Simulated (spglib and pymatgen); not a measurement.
# ErWClO4 structure problem

Given:

```
CELL_PARAMETERS angstrom
      5.16449    -3.66023     0.00000
      5.16449     3.66023     0.00000
     -2.14180     0.00000     6.62650
ATOMIC_POSITIONS crystal
  Er 0.77757 0.77757 0.88064
  Er 0.22243 0.22243 0.11936
  W  0.63706 0.63706 0.26557
  W  0.36294 0.36294 0.73443
  Cl 0.98867 0.98867 0.22709
  Cl 0.01133 0.01133 0.77291
  O  0.70447 0.70447 0.53633
  O  0.29553 0.29553 0.46367
  O  0.54694 0.54694 0.80727
  O  0.45306 0.45306 0.19273
  O  0.49291 0.10523 0.84452
  O  0.50709 0.89477 0.15548
  O  0.89477 0.50709 0.15548
  O  0.10523 0.49291 0.84452
```

### Question
Determine the space group and list the independent atoms.

### Answer
Monoclinic, point group 2/m, Pearson symbol mS28; the primitive cell holds 14 atoms. Sites, in one of the equivalent choices of origin:

Space group C2/m (No. 12); a = 10.3290 Å, b = 7.3205 Å, c = 6.9640 Å, α = 90.00°, β = 107.91°, γ = 90.00°

| atom | site | symmetry | x | y | z |
|---|---|---|---|---|---|
| Er | 4i | m | 0.2224 | 0.0000 | 0.1194 |
| W | 4i | m | 0.1371 | 0.5000 | 0.2656 |
| Cl | 4i | m | 0.0113 | 0.0000 | 0.7729 |
| O | 4i | m | 0.2955 | 0.0000 | 0.4637 |
| O | 4i | m | 0.4531 | 0.0000 | 0.1927 |
| O | 8j | 1 | 0.2009 | 0.3062 | 0.1555 |

Structure: Materials Project mp-1103556, relaxed with DFT. Worked out with spglib and pymatgen to 0.01 Å.
